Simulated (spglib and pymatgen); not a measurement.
**Ca$_{2}$VBiO$_{6}$ in Cmc2₁**

Space group Cmc2₁ (No. 36); a = 9.019 Å, b = 12.076 Å, c = 5.607 Å, α = 90.00°, β = 90.00°, γ = 90.00°

```json
[
 {"atom": "Ca", "site": "8b", "symmetry": "1", "x": "0.1977", "y": "0.1069", "z": "0.2415"},
 {"atom": "V", "site": "4a", "symmetry": "m..", "x": "0.0000", "y": "0.1841", "z": "0.6954"},
 {"atom": "Bi", "site": "4a", "symmetry": "m..", "x": "0.0000", "y": "0.4104", "z": "0.2570"},
 {"atom": "O", "site": "8b", "symmetry": "1", "x": "0.3465", "y": "0.0048", "z": "0.4957"},
 {"atom": "O", "site": "4a", "symmetry": "m..", "x": "0.0000", "y": "0.1839", "z": "0.0081"},
 {"atom": "O", "site": "8b", "symmetry": "1", "x": "0.3440", "y": "0.2517", "z": "0.0744"},
 {"atom": "O", "site": "4a", "symmetry": "m..", "x": "0.0000", "y": "0.0530", "z": "0.5644"}
]
```

**Question.** Expand the sites to the full conventional cell.

**Answer.** 40 atoms, in fractional coordinates:

```json
[
 {"atom": "Ca", "x": "0.1977", "y": "0.1069", "z": "0.2415"},
 {"atom": "Ca", "x": "0.1977", "y": "0.8931", "z": "0.7415"},
 {"atom": "Ca", "x": "0.3023", "y": "0.3931", "z": "0.7415"},
 {"atom": "Ca", "x": "0.3023", "y": "0.6069", "z": "0.2415"},
 {"atom": "Ca", "x": "0.6977", "y": "0.3931", "z": "0.7415"},
 {"atom": "Ca", "x": "0.6977", "y": "0.6069", "z": "0.2415"},
 {"atom": "Ca", "x": "0.8023", "y": "0.1069", "z": "0.2415"},
 {"atom": "Ca", "x": "0.8023", "y": "0.8931", "z": "0.7415"},
 {"atom": "V", "x": "0.0000", "y": "0.1841", "z": "0.6954"},
 {"atom": "V", "x": "0.0000", "y": "0.8159", "z": "0.1954"},
 {"atom": "V", "x": "0.5000", "y": "0.3159", "z": "0.1954"},
 {"atom": "V", "x": "0.5000", "y": "0.6841", "z": "0.6954"},
 {"atom": "Bi", "x": "0.0000", "y": "0.4104", "z": "0.2570"},
 {"atom": "Bi", "x": "0.0000", "y": "0.5896", "z": "0.7570"},
 {"atom": "Bi", "x": "0.5000", "y": "0.0896", "z": "0.7570"},
 {"atom": "Bi", "x": "0.5000", "y": "0.9104", "z": "0.2570"},
 {"atom": "O", "x": "0.1535", "y": "0.4952", "z": "0.9957"},
 {"atom": "O", "x": "0.1535", "y": "0.5048", "z": "0.4957"},
 {"atom": "O", "x": "0.3465", "y": "0.0048", "z": "0.4957"},
 {"atom": "O", "x": "0.3465", "y": "0.9952", "z": "0.9957"},
 {"atom": "O", "x": "0.6535", "y": "0.0048", "z": "0.4957"},
 {"atom": "O", "x": "0.6535", "y": "0.9952", "z": "0.9957"},
 {"atom": "O", "x": "0.8465", "y": "0.4952", "z": "0.9957"},
 {"atom": "O", "x": "0.8465", "y": "0.5048", "z": "0.4957"},
 {"atom": "O", "x": "0.0000", "y": "0.1839", "z": "0.0081"},
 {"atom": "O", "x": "0.0000", "y": "0.8161", "z": "0.5081"},
 {"atom": "O", "x": "0.5000", "y": "0.3161", "z": "0.5081"},
 {"atom": "O", "x": "0.5000", "y": "0.6839", "z": "0.0081"},
 {"atom": "O", "x": "0.1560", "y": "0.2483", "z": "0.5744"},
 {"atom": "O", "x": "0.1560", "y": "0.7517", "z": "0.0744"},
 {"atom": "O", "x": "0.3440", "y": "0.2517", "z": "0.0744"},
 {"atom": "O", "x": "0.3440", "y": "0.7483", "z": "0.5744"},
 {"atom": "O", "x": "0.6560", "y": "0.2517", "z": "0.0744"},
 {"atom": "O", "x": "0.6560", "y": "0.7483", "z": "0.5744"},
 {"atom": "O", "x": "0.8440", "y": "0.2483", "z": "0.5744"},
 {"atom": "O", "x": "0.8440", "y": "0.7517", "z": "0.0744"},
 {"atom": "O", "x": "0.0000", "y": "0.0530", "z": "0.5644"},
 {"atom": "O", "x": "0.0000", "y": "0.9470", "z": "0.0644"},
 {"atom": "O", "x": "0.5000", "y": "0.4470", "z": "0.0644"},
 {"atom": "O", "x": "0.5000", "y": "0.5530", "z": "0.5644"}
]
```

Structure: Materials Project mp-554381, relaxed with DFT. By spglib and pymatgen, symprec 0.01 Å.
